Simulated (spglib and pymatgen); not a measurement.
# Ce$_{2}$SeN$_{2}$ structure problem

The cell below is in an arbitrary setting: basis, origin, orientation and order of atoms are not standard.

```
CELL_PARAMETERS angstrom
     -0.62173    -6.44422    -4.71956
     -0.62506     4.04271    -5.43769
      1.93731    -2.80964     1.94602
ATOMIC_POSITIONS crystal
  Ce 0.26025 0.23204 0.18897
  Ce 0.85405 0.30490 0.00137
  N  0.18145 0.97750 0.34657
  N  0.93285 0.55944 0.84377
  Se 0.55715 0.26847 0.59517
```

Find the space group, the conventional cell and the occupied Wyckoff positions.

Trigonal, point group -3m, Pearson symbol hP5; the primitive cell holds 5 atoms. Sites, in one of the equivalent choices of origin:

Space group P-3m1 (No. 164); a = 3.929 Å, b = 3.929 Å, c = 6.982 Å, α = 90.00°, β = 90.00°, γ = 120.00°

| atom | site | symmetry | x | y | z |
|---|---|---|---|---|---|
| Ce | 2d | 3m. | 0.3333 | 0.6667 | 0.2969 |
| Se | 1a | -3m. | 0.0000 | 0.0000 | 0.0000 |
| N | 2d | 3m. | 0.6667 | 0.3333 | 0.3757 |

The structure is the DFT-relaxed one (GGA, GGA+U or r2SCAN) of Materials Project entry mp-1069558. By spglib and pymatgen, symprec 0.01 Å.
